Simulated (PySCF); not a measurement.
Method: PBE-D3(BJ)/def2-TZVP // r2SCAN-D4/def2-TZVP (PySCF). Isolated molecules, 0 K electronic values unless said otherwise. 

Reference species (SMILES): `[AlH2]` (neutral, multiplicity 2).

The dipole moment comes out as 0.39 D.

Changed species: `[Br][Al][Br]` (radical fragment; the reference has radical fragment).

### Question
What does the change do to the dipole moment?

### Answer
the dipole moment goes up by 0.79 D, to 1.18 D.
